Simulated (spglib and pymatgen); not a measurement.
Space group Pnma (No. 62); a = 12.8192 Å, b = 4.2057 Å, c = 15.1876 Å, α = β = γ = 90.00°

```tsv
atom	site	symmetry	x	y	z
Ba	4c	.m.	0.2407	0.2500	0.6645
Y	4c	.m.	0.0794	0.2500	0.4000
Y	4c	.m.	0.0644	0.2500	0.8910
Se	4c	.m.	0.0846	0.2500	0.0764
Se	4c	.m.	0.2936	0.2500	0.3373
Se	4c	.m.	0.3746	0.2500	0.0248
Se	4c	.m.	0.0241	0.7500	0.2832
```

Primitive lattice vectors (Å):
```
12.8192   0.0000   0.0000
 0.0000   4.2057   0.0000
 0.0000   0.0000  15.1876
```

Question: Compute the reciprocal basis b1, b2, b3 (a_i·b_j = 2π δ_ij).

Answer: rows in 1/Å:
```
0.4901  0.0000  0.0000
0.0000  1.4940  0.0000
0.0000  0.0000  0.4137
```

Zone volume 0.3029 Å⁻³.

Question: How many irreducible k-points remain of a Γ-centred 4×8×4 mesh, with time reversal?

Answer: 45 of 128.

The structure is the DFT-relaxed one (GGA, GGA+U or r2SCAN) of Materials Project entry mp-1193099. Analysis: spglib and pymatgen, 0.01 Å.
